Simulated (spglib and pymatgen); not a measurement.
Space group Pnma (No. 62); a = 5.824 Å, b = 7.707 Å, c = 5.296 Å, α = β = γ = 90.00°

```csv
atom,site,symmetry,x,y,z
Sm,4c,.m.,0.0807,0.7500,0.0278
Rh,4b,-1,0.0000,0.0000,0.5000
O,8d,1,0.1935,0.0558,0.8195
O,4c,.m.,0.0406,0.2500,0.3812
```

Problem. Compute the powder pattern for Mo Kα radiation (λ = 0.71073 Å).

Solution. Simulated powder pattern, Mo Kα, λ = 0.71073 Å (kinematic, ideal powder, no thermal factors, no anomalous dispersion; the 30 strongest lines at most, above 1 %, up to 2θ = 45°):

```
2θ (°)  I/Imax (%)          hkl
------  ----------  -----------
11.68           18        (111)
14.02           18        (200)
14.86          100        (121)
14.99           13        (210)
15.42           24        (002)
17.77          5.2        (112)
19.04          7.9        (131)
20.90           16        (202)
21.26           23  (040)+(230)
21.57           12        (212)
22.48          4.6        (301)
23.11           16        (311)
24.91          6.4        (321)
25.55          8.6        (240)
26.37           18  (042)+(232)
26.55           23        (123)
27.66          8.3        (331)
29.98          9.4        (242)
30.25          5.4  (420)+(250)
31.14          5.4  (341)+(004)
32.04          3.4        (313)
32.80          3.2        (412)
33.85           10        (161)
34.12          8.3  (422)+(252)
35.15          4.4        (351)
36.40          3.7        (501)
38.01          4.3  (044)+(234)
40.67          5.2        (163)
41.37          3.7        (125)
42.54          4.8  (541)+(404)
```

The structure is the DFT-relaxed one (GGA, GGA+U or r2SCAN) of Materials Project entry mp-3317. Analysis: spglib and pymatgen, 0.01 Å.
